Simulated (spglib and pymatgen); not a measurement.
Given:

```yaml
crystal:
  lattice:
    - [6.76722, 0.00000, 0.00000]
    - [-0.01834, 6.97587, 0.00000]
    - [-1.21388, -1.18655, 6.81784]
  atoms:
    - { symbol: Ca, position: [0.42530, 0.31250, 0.25980] }
    - { symbol: Ca, position: [0.57470, 0.68750, 0.74020] }
    - { symbol: Ca, position: [0.84790, 0.17760, 0.66160] }
    - { symbol: Ca, position: [0.15210, 0.82240, 0.33840] }
    - { symbol: P, position: [0.38770, 0.19680, 0.71650] }
    - { symbol: P, position: [0.61230, 0.80320, 0.28350] }
    - { symbol: P, position: [0.94490, 0.29870, 0.20950] }
    - { symbol: P, position: [0.05510, 0.70130, 0.79050] }
    - { symbol: O, position: [0.35070, 0.28760, 0.92220] }
    - { symbol: O, position: [0.64930, 0.71240, 0.07780] }
    - { symbol: O, position: [0.49170, 0.34390, 0.62010] }
    - { symbol: O, position: [0.50830, 0.65610, 0.37990] }
    - { symbol: O, position: [0.18160, 0.12630, 0.58710] }
    - { symbol: O, position: [0.81840, 0.87370, 0.41290] }
    - { symbol: O, position: [0.52900, 0.02300, 0.72790] }
    - { symbol: O, position: [0.47100, 0.97700, 0.27210] }
    - { symbol: O, position: [0.83610, 0.29250, 0.99770] }
    - { symbol: O, position: [0.16390, 0.70750, 0.00230] }
    - { symbol: O, position: [0.09120, 0.47660, 0.27430] }
    - { symbol: O, position: [0.90880, 0.52340, 0.72570] }
    - { symbol: O, position: [0.07990, 0.11750, 0.20690] }
    - { symbol: O, position: [0.92010, 0.88250, 0.79310] }
    - { symbol: O, position: [0.79050, 0.29530, 0.34570] }
    - { symbol: O, position: [0.20950, 0.70470, 0.65430] }
```

Q: What is the symmetry of this crystal? Give space group, standard cell and sites.

A: Triclinic, point group -1, Pearson symbol aP24; the primitive cell holds 24 atoms. Sites, in one of the equivalent choices of origin:

Space group P-1 (No. 2); a = 6.7672 Å, b = 6.9759 Å, c = 7.0260 Å, α = 99.70°, β = 99.95°, γ = 90.15°

```tsv
atom	site	symmetry	x	y	z
Ca	2i	1	0.4253	0.3125	0.2598
Ca	2i	1	0.1521	0.8224	0.3384
P	2i	1	0.3877	0.1968	0.7165
P	2i	1	0.9449	0.2987	0.2095
O	2i	1	0.6493	0.7124	0.0778
O	2i	1	0.4917	0.3439	0.6201
O	2i	1	0.1816	0.1263	0.5871
O	2i	1	0.5290	0.0230	0.7279
O	2i	1	0.1639	0.7075	0.0023
O	2i	1	0.0912	0.4766	0.2743
O	2i	1	0.0799	0.1175	0.2069
O	2i	1	0.7905	0.2953	0.3457
```

Structure: Materials Project mp-726661, relaxed with DFT. Analysis: spglib and pymatgen, 0.01 Å.
